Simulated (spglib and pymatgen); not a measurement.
An unreduced description of a crystal follows.

```
ErAgSn
1.0
    3.65995     6.33921     0.00000
   -7.31989     0.00000     0.00000
  -10.97984     6.33921     4.45872
Ag Er Sn
3 3 3
Cartesian
-11.20800   8.75787   3.16672
 -6.58717   7.19957   3.16672
 -6.58717  10.31618   3.16672
 -5.17392   2.41866   0.93736
 -4.11429   6.03303   0.93736
 -0.45434   5.14351   0.93736
 -9.34750   6.64476   3.16672
-13.00741   4.53171   3.16672
 -2.02754   2.41866   0.93736
```

Problem. Reduce this cell to its standard setting and name the space group.

Solution. Hexagonal, point group -6m2, Pearson symbol hP9; the primitive cell holds 9 atoms. Sites, in one of the equivalent choices of origin:

Space group P-62m (No. 189); a = b = 7.320 Å, c = 4.459 Å, α = β = 90.00°, γ = 120.00°

```tsv
atom	site	symmetry	x	y	z
Er	3f	m2m	0.0000	0.5702	0.0000
Ag	3g	m2m	0.7542	0.7542	0.5000
Sn	1a	-62m	0.0000	0.0000	0.0000
Sn	2d	-6..	0.3333	0.6667	0.5000
```

Structure: Materials Project mp-13265, relaxed with DFT. (spglib and pymatgen; tolerance 0.01 Å.)
